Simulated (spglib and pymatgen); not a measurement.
Consider the following.

```xyz
32
Lattice="5.4501 3.1466 3.7674 -5.4501 3.1466 3.7674 0.0000 -6.2932 3.7674" Properties=species:S:1:pos:R:3 pbc="T T T"
K     -1.2980    -3.1466     4.7092
K      1.2980     3.1466     6.5929
K      3.3741     0.4492     4.7092
K     -3.3741    -0.4492     6.5929
K     -2.0760     2.6974     4.7092
K      2.0760    -2.6974     6.5929
Cr     0.0000     0.0000     5.6511
Cr     5.4501     3.1466     3.7674
H      0.2060     1.4401     3.6474
H     -0.2060    -1.4401     7.6547
H     -1.3502    -0.5417     3.6474
H      1.3502     0.5417     7.6547
H      1.1442    -0.8985     3.6474
H     -1.1442     0.8985     7.6547
H      0.2060    -1.4401     2.0036
H     -0.2060     1.4401     9.2985
H      1.1442     0.8985     2.0036
H     -1.1442    -0.8985     9.2985
H     -1.3502     0.5417     2.0036
H      1.3502    -0.5417     9.2985
O     -0.7558    -1.4831     6.8521
O      0.7558     1.4831     4.4501
O      1.6623     0.0870     6.8521
O     -1.6623    -0.0870     4.4501
O     -0.9065     1.3961     6.8521
O      0.9065    -1.3961     4.4501
O      4.6943    -1.6635     6.3338
O     -4.6943     1.6635     4.9684
O     -0.9065     4.8972     6.3338
O      0.9065    -4.8972     4.9684
O     -3.7878    -3.2336     6.3338
O      3.7878     3.2336     4.9684
```

Reduce this cell to its standard setting and name the space group.

Trigonal, point group -3m, Pearson symbol hR32; the primitive cell holds 32 atoms. Sites, in one of the equivalent choices of origin:

Space group R-3c, hexagonal axes (No. 167); a = b = 10.9002 Å, c = 11.3022 Å, α = β = 90.00°, γ = 120.00°

```tsv
atom	site	symmetry	x	y	z
K	18e	.2	0.3809	0.3809	0.2500
Cr	6b	-3.	0.0000	0.0000	0.0000
H	36f	1	0.1526	0.0952	0.1773
O	36f	1	0.1571	0.1479	0.1063
```

The structure is the DFT-relaxed one (GGA, GGA+U or r2SCAN) of Materials Project entry mp-504994. Worked out with spglib and pymatgen to 0.01 Å.
